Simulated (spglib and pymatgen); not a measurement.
```
CELL_PARAMETERS angstrom
      4.04125    -2.59894     0.00000
      4.04125     2.59894     0.00000
     -0.46065     0.00000     7.49947
ATOMIC_POSITIONS crystal
  Ag 0.00000 0.00000 0.50000
  Rh 0.00000 0.00000 0.00000
  S  0.36635 0.36635 0.21153
  S  0.63365 0.63365 0.78847
  O  0.29232 0.29232 0.38268
  O  0.70768 0.70768 0.61732
  O  0.24084 0.71434 0.20378
  O  0.75916 0.28566 0.79622
  O  0.28566 0.75916 0.79622
  O  0.71434 0.24084 0.20378
  O  0.25208 0.25208 0.04818
  O  0.74792 0.74792 0.95182
```

Problem. Compute the reciprocal basis b1, b2, b3 (a_i·b_j = 2π δ_ij).

Solution. rows in 1/Å:
```
 0.7774  -1.2088   0.0477
 0.7774   1.2088   0.0477
 0.0000   0.0000   0.8378
```

Zone volume 1.575 Å⁻³.

Problem. Reduce the Γ-centred 5×5×3 Monkhorst–Pack mesh by symmetry and time reversal: how many points are left?

Solution. 24 of 75.

Structure: Materials Project mp-1214944, relaxed with DFT. Analysis: spglib and pymatgen, 0.01 Å.
